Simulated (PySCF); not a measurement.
Gas-phase reaction: 4 HBNH → B2H6 + 4 N + 2 BH

Energies from PySCF, thermal terms from the rigid-rotor harmonic-oscillator model, ideal gas at 1 bar. † marks an energy on the PBE0/def2-TZVP geometry and frequencies. MP2 freezes the core. Open shells (unrestricted): N (multiplicity 4); the rest are closed-shell singlets. HBNH: computed as isolated molecules; such fragments, hydroxides, amides, oligomers or adducts are transient or little studied in the gas. MP2 isn't extrapolated to the basis-set limit.

PBE0/def2-SVP† gives ΔH°(298 K) = 2678 kJ.

Question: What do MP2/def2-TZVPP†, ωB97X-V/def2-TZVP†, M06-2X/def2-TZVP† give?

Answer: MP2/def2-TZVPP†: 2660 kJ; ωB97X-V/def2-TZVP†: 2628 kJ; M06-2X/def2-TZVP†: 2638 kJ. For scale, ΔH°(298 K) is 2678 kJ at this level, 2654 kJ at ωB97M-V/def2-TZVP†, and runs from 1447 to 4223 kJ over the 20 levels computed.
